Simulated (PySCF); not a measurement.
C5H8O3, SMILES CC(=O)CCC(=O)O (GFN2-xTB optimised geometry):

```
16

C      0.435    -2.095     1.295
C      0.846    -0.654     1.384
O      0.887    -0.036     2.417
C      1.207    -0.013     0.051
C      0.678     1.417     0.000
C     -0.830     1.417     0.000
O     -1.527     0.438    -0.003
O     -1.327     2.658     0.000
H      1.138    -2.658     0.686
H      0.358    -2.534     2.286
H     -0.540    -2.127     0.812
H      0.798    -0.600    -0.770
H      2.297    -0.005    -0.030
H      1.027     1.950    -0.886
H      1.009     1.970     0.881
H     -2.297     2.637     0.019
```

Calculation: CAM-B3LYP/def2-TZVP run with PySCF.

Task: What are the frontier orbital energies and the dipole moment?

Result: HOMO-2 -10.95 eV, HOMO-1 -9.81 eV, HOMO -8.70 eV, LUMO 0.91 eV, LUMO+1 1.37 eV; dipole moment 2.53 D.

Meta-Löwdin charges at CAM-B3LYP/def2-TZVP: C1 -0.38, C2 0.41, O3 -0.44, C4 -0.25, C5 -0.24, C6 0.55, O7 -0.48, O8 -0.47, H9 0.12, H10 0.13, H11 0.15, H12 0.12, H13 0.13, H14 0.13, H15 0.15, H16 0.36.
